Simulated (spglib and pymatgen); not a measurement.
Space group I4/mmm (No. 139); a = 3.8121 Å, b = 3.8121 Å, c = 23.8353 Å, α = 90.00°, β = 90.00°, γ = 90.00°

| atom | site | symmetry | x | y | z |
|---|---|---|---|---|---|
| La | 4e | 4mm | 0.0000 | 0.0000 | 0.4116 |
| La | 4e | 4mm | 0.0000 | 0.0000 | 0.1939 |
| Mg | 2a | 4/mmm | 0.0000 | 0.0000 | 0.0000 |

### Question
List all atoms of the conventional cell.

### Answer
10 atoms, in fractional coordinates:

```tsv
atom	x	y	z
La	0.0000	0.0000	0.4116
La	0.0000	0.0000	0.5884
La	0.5000	0.5000	0.0884
La	0.5000	0.5000	0.9116
La	0.0000	0.0000	0.1939
La	0.0000	0.0000	0.8061
La	0.5000	0.5000	0.3061
La	0.5000	0.5000	0.6939
Mg	0.0000	0.0000	0.0000
Mg	0.5000	0.5000	0.5000
```

Coordinates from mp-1222990 of the Materials Project (computed, not measured). (spglib and pymatgen; tolerance 0.01 Å.)
